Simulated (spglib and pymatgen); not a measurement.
## Ba4Bi3 in I-43d

Space group I-43d (No. 220); a = 10.7259 Å, b = 10.7259 Å, c = 10.7259 Å, α = 90.00°, β = 90.00°, γ = 90.00°

```tsv
atom	site	symmetry	x	y	z
Ba	16c	.3.	0.0721	0.0721	0.0721
Bi	12a	-4..	0.0000	0.2500	0.3750
```

### Question
How many optical modes are there at Γ, of which symmetry, and which show in IR and Raman spectra?

### Answer
Point group -43m, 14 atoms in the primitive cell, 42 modes. Γ = A1 + 2A2 + 3E + 5T1 + 6T2. Acoustic: T2. IR active: 5T2. Raman active: A1 + 3E + 5T2. Silent: 2A2 + 5T1. (Labels as in phonopy's character tables, standard setting.)

Coordinates from mp-30892 of the Materials Project (computed, not measured). (spglib and pymatgen; tolerance 0.01 Å.)
